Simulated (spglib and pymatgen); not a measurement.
Simulated powder pattern, Cu Kα1, λ = 1.54056 Å (kinematic, ideal powder, no thermal factors, no anomalous dispersion; the 14 strongest lines at most, above 1 %, up to 2θ = 90°):

```tsv
2θ (°)	I/Imax (%)
16.71	35
21.77	33
21.95	100
25.06	20
27.52	15
29.05	37
29.22	21
32.53	30
34.42	18
34.77	34
35.40	21
38.53	14
42.79	18
48.26	14
```

To which candidate does the pattern belong?
A. Na2Tl, C222₁ (No. 20), a = 8.8638 Å, b = 13.8753 Å, c = 11.5483 Å, α = β = γ = 90.00°
B. TlBr2, Pnna (No. 52), a = 8.0844 Å, b = 10.4123 Å, c = 10.6033 Å, α = β = γ = 90.00°
C. SnBr4, P2₁/c (No. 14), a = 10.5907 Å, b = 7.1344 Å, c = 10.7219 Å, α = γ = 90.00°, β = 102.36°
D. TiBr4, P2₁/c (No. 14), a = 10.4442 Å, b = 7.0065 Å, c = 10.4711 Å, α = γ = 90.00°, β = 101.77°

B, TlBr2, Pnna (No. 52), a = 8.0844 Å, b = 10.4123 Å, c = 10.6033 Å, α = β = γ = 90.00°

Other candidates: SnBr4, DFT-relaxed, Materials Project mp-23216; Na2Tl, DFT-relaxed, Materials Project mp-30795; TiBr4, DFT-relaxed, Materials Project mp-27634.

Coordinates from mp-27398 of the Materials Project (computed, not measured). (spglib and pymatgen; tolerance 0.01 Å.)
